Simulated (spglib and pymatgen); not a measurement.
# Ca₂(TlPb)₃ structure problem

```
CELL_PARAMETERS angstrom
      4.84987     0.00000     0.00000
      0.00000     4.86557     0.00000
      0.00000     0.00000     9.82410
ATOMIC_POSITIONS crystal
  Ca 0.00000 0.00000 0.74914
  Ca 0.00000 0.00000 0.25086
  Tl 0.50000 0.00000 0.50000
  Tl 0.00000 0.50000 0.00000
  Tl 0.00000 0.50000 0.50000
  Pb 0.50000 0.50000 0.74808
  Pb 0.50000 0.50000 0.25192
  Pb 0.50000 0.00000 0.00000
```

**Question.** Convert this structure to an XYZ file.

**Answer.** 
```xyz
8
Lattice="4.8499 0.0000 0.0000 0.0000 4.8656 0.0000 0.0000 0.0000 9.8241" Properties=species:S:1:pos:R:3 pbc="T T T"
Ca     0.0000     0.0000     7.3596
Ca     0.0000     0.0000     2.4645
Tl     2.4249     0.0000     4.9120
Tl     0.0000     2.4328     0.0000
Tl     0.0000     2.4328     4.9120
Pb     2.4249     2.4328     7.3492
Pb     2.4249     2.4328     2.4749
Pb     2.4249     0.0000     0.0000
```

Coordinates from mp-1227788 of the Materials Project (computed, not measured). Worked out with spglib and pymatgen to 0.01 Å.
